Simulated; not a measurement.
Subject: the energy of one form of CoO over another. The value is E(A) − E(B), in meV per atom.

A: CoO (I-4m2), 4 atoms in the cell; this is a structure built by hand that this text hasn't matched to a measured one; metallic (partly filled levels) with PBE; spin state with PBE: moments up on 1 and down on 1 atoms, net moment 0.0 μB a cell, k-point mesh 10×10×8 on the run's own vectors.
```
CELL_PARAMETERS angstrom
      3.20467     0.00000     0.00000
      0.00000     3.20467     0.00000
      0.00000     0.00000     4.40527
ATOMIC_POSITIONS crystal
  Co 0.00000 0.00000 0.00000
  O  0.50000 0.00000 0.25000
  Co 0.50000 0.50000 0.50000
  O  0.00000 0.50000 0.75000
```
Directions of the spins with PBE, in the order of the atoms (0 for none): + 0 - 0.

B: CoO (wurtzite, P6₃mc), 4 atoms in the cell; this is a structure built by hand that this text hasn't matched to a measured one; spin state with PBE: moments up on 1 and down on 1 atoms, net moment 0.0 μB a cell, k-point mesh 12×12×8 on the run's own vectors.
```xyz
4
Lattice="3.1661 0.0000 0.0000 -1.5831 2.7420 0.0000 0.0000 0.0000 5.2856" Properties=species:S:1:pos:R:3 pbc="T T T"
Co     0.0000     0.0000    -0.0494
O      0.0000     1.8280     0.6852
Co     0.0000     1.8280     2.5934
O      0.0000     0.0000     3.3280
```
Directions of the spins with PBE, in the order of the atoms (0 for none): + 0 - 0.

All numbers come from an electronic-structure code, plane waves with PAW, the program's default PAW set, cutoff 420 eV. The structures are at rest with PBE; other levels are single points on them. HSE06 runs on coarser k-point meshes, mended by the PBE difference between the two meshes. Neutral cells; Fermi-Dirac smearing of at most 0.05 eV in the solids, energies taken to zero width. The lattices are those relaxed with PBE, so at other levels the solids can be strained, which adds to the spread. A dispersion term (D3(BJ), or D4 for r2SCAN) was computed beside these levels and is taken off wherever the name lacks it. The PAW files were made for PBE and serve at the other functionals too. Space groups of crystals are read within 0.01 Å. No zero-point or thermal terms. No Hubbard U is applied. Spin states are those reached from the starting moments, not proven ground states. The state moves with the level: A is free of partly filled levels with HSE06 but metallic or partly filled with PBE. The spin orders are those of the cells' starts and needn't be alike or lowest, so part of the difference is magnetic.

Predict the value from PBE.

-34 meV/atom for A less B, so CoO (I-4m2) (A) lies lower.

How does the value move with the functional?


| Method | value (meV/atom) | less PBE |
|---|---|---|
| HSE06 | -14 | 20 |

The levels shown span 20 meV/atom, from PBE (-34) to HSE06 (-14).
